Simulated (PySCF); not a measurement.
Gas-phase reaction: SiH2 + H2O ⇌ H2SiO + H2

Computed with PySCF and rigid-rotor harmonic-oscillator thermochemistry at 1 bar. † marks an energy on the PBE0/def2-TZVP geometry and frequencies; other levels use their own. 6-31G* has spherical d functions here. All species are closed-shell singlets. B3LYP is the form with VWN-RPA correlation. H2SiO: computed as isolated molecules; such fragments, hydroxides, amides, oligomers or adducts are transient or little studied in the gas. The harmonic model lacks anharmonicity and excited electronic states, which grow with temperature; levels with a mode under 35 cm⁻¹ are left out.

| level | ΔE electronic, kJ | ΔH°(298 K), kJ | ΔS°(298 K), J/K | ΔG°(1200 K), kJ |
|---|---|---|---|---|
| B3LYP/6-31G* | -135 | -146 | -31 | -115 |
| BLYP/def2-TZVP† | -135 | -148 | -31 | -117 |
| HF/6-31G* | -81 | -94 | -32 | -62 |
| PBE/def2-TZVP† | -127 | -140 | -31 | -109 |
| PBE0/def2-QZVP† | -104 | -116 | -31 | -86 |
| PBE0/def2-SVP† | -90 | -103 | -31 | -72 |
| r2SCAN/def2-TZVP† | -142 | -155 | -31 | -124 |
| ωB97X-V/def2-TZVP† | -122 | -135 | -31 | -104 |
ΔH° is lowest at r2SCAN/def2-TZVP† and highest at HF/6-31G*. No reference value is set beside these.
